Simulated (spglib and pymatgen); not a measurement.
EuSiPt: a form to analyse

Space group P2₁3 (No. 198); a = 6.4270 Å, b = 6.4270 Å, c = 6.4270 Å, α = 90.00°, β = 90.00°, γ = 90.00°

```csv
atom,site,symmetry,x,y,z
Eu,4a,.3.,0.6265,0.6265,0.6265
Si,4a,.3.,0.3359,0.3359,0.3359
Pt,4a,.3.,0.9156,0.9156,0.9156
```

List the strongest reflections for Fe Kα radiation (λ = 1.93735 Å).

Simulated powder pattern, Fe Kα, λ = 1.93735 Å (kinematic, ideal powder, no thermal factors, no anomalous dispersion; the 30 strongest lines at most, above 1 %, up to 2θ = 90°):

```
2θ (°)  I/Imax (%)          hkl
------  ----------  -----------
24.61          2.6        (110)
30.27           18        (111)
35.09          6.9        (200)
39.39          100  (201)+(210)
43.33           71        (211)
50.47          2.4        (220)
53.76           12        (221)
56.93          7.3  (310)+(301)
59.98           14        (311)
65.83          4.9  (320)+(302)
68.66           47  (321)+(312)
74.15           11        (400)
76.84           13  (401)+(322)
79.50          3.3  (411)+(330)
82.14           13        (331)
87.37           17  (412)+(421)
89.97          2.5        (332)
```

The structure is the DFT-relaxed one (GGA, GGA+U or r2SCAN) of Materials Project entry mp-1103258. Analysis: spglib and pymatgen, 0.01 Å.
